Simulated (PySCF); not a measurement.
Isomers of C2H3NO. Isolated molecules, 0 K electronic values unless said otherwise. One relaxed conformer stands for each flexible species; it need not be the lowest. Strings in code marks are SMILES.

All values below come from PySCF with B3LYP-D3(BJ)/def2-TZVP. All candidates: neutral, multiplicity 1. B3LYP has the VWN-RPA correlation part, as in Gaussian. 

```
Property         Result
-------------  --------
HOMO           -7.62 eV
HOMO–LUMO gap   4.92 eV
```

**Question.** Say which member has these values.
(A) `[H]/N=C/C=O` (N–C–C–O torsion 180°)
(B) `NC=C=O`
(C) `C=NC=O` (C–N–C–O torsion 67°)
(D) `NC#CO`

**Answer.** A, `[H]/N=C/C=O` (N–C–C–O torsion 180°). The others give `NC=C=O`: -6.61 eV, 5.20 eV; `C=NC=O` (C–N–C–O torsion 67°): -7.52 eV, 5.67 eV; `NC#CO`: -5.91 eV, 6.23 eV
